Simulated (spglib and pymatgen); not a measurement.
# Ho(Al5Ru)2 in Cmcm

Space group Cmcm (No. 63); a = 9.012 Å, b = 10.184 Å, c = 9.063 Å, α = 90.00°, β = 90.00°, γ = 90.00°

```
atom  site  symmetry       x       y       z
----  ----  --------  ------  ------  ------
Ho      4c       m2m  0.0000  0.1273  0.7500
Al      8f       m..  0.0000  0.6235  0.0498
Al      8e       2..  0.2264  0.0000  0.0000
Al      8f       m..  0.0000  0.1573  0.1003
Al      8g       ..m  0.2758  0.1354  0.2500
Al      8g       ..m  0.1501  0.3693  0.2500
Ru      8d        -1  0.2500  0.2500  0.0000
```

Problem. Decompose the zone-centre vibrations into irreducible representations and say which are IR or Raman active.

Solution. Point group mmm, 26 atoms in the primitive cell, 78 modes. Γ = 10Ag + 9B1g + 6B2g + 8B3g + 8Au + 12B1u + 14B2u + 11B3u. Acoustic: B1u + B2u + B3u. IR active: 11B1u + 13B2u + 10B3u. Raman active: 10Ag + 9B1g + 6B2g + 8B3g. Silent: 8Au. (Labels as in phonopy's character tables, standard setting.)

Problem. Which tensor components does the point group allow?

Solution. 
| Quantity | Result |
|---|---|
| Point group | mmm |
| Centre of inversion | yes |
| Chiral (Sohncke) group | no |
| Spontaneous polarisation | forbidden |
| Dielectric tensor | 3 independent; non-zero ε11, ε22, ε33 |
| Piezoelectric tensor | all zero |
| Elastic tensor | 9 independent; non-zero C11, C12, C13, C22, C23, C33, C44, C55, C66 |

(Cartesian frame: a along x, b in the xy plane; Voigt indices.)

Coordinates from mp-1212388 of the Materials Project (computed, not measured). Analysis: spglib and pymatgen, 0.01 Å.
